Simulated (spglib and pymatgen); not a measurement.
Space group P4₂/n, origin choice 1 (No. 86); a = b = 7.673 Å, c = 3.986 Å, α = β = γ = 90.00°

| atom | site | symmetry | x | y | z |
|---|---|---|---|---|---|
| Gd | 2a | -4.. | 0.0000 | 0.0000 | 0.0000 |
| B | 8g | 1 | 0.3415 | 0.2209 | 0.1119 |
| Ir | 8g | 1 | 0.6089 | 0.1600 | 0.1140 |

### Question
List all atoms of the conventional cell.

### Answer
18 atoms, in fractional coordinates:

```csv
atom,x,y,z
Gd,0.0000,0.0000,0.0000
Gd,0.5000,0.5000,0.5000
B,0.1585,0.2791,0.3881
B,0.2209,0.6585,0.8881
B,0.2791,0.8415,0.6119
B,0.3415,0.2209,0.1119
B,0.6585,0.7791,0.1119
B,0.7209,0.1585,0.6119
B,0.7791,0.3415,0.8881
B,0.8415,0.7209,0.3881
Ir,0.1089,0.6600,0.3860
Ir,0.1600,0.3911,0.8860
Ir,0.3400,0.1089,0.6140
Ir,0.3911,0.8400,0.1140
Ir,0.6089,0.1600,0.1140
Ir,0.6600,0.8911,0.6140
Ir,0.8400,0.6089,0.8860
Ir,0.8911,0.3400,0.3860
```

The structure is the DFT-relaxed one (GGA, GGA+U or r2SCAN) of Materials Project entry mp-1106191. Worked out with spglib and pymatgen to 0.01 Å.
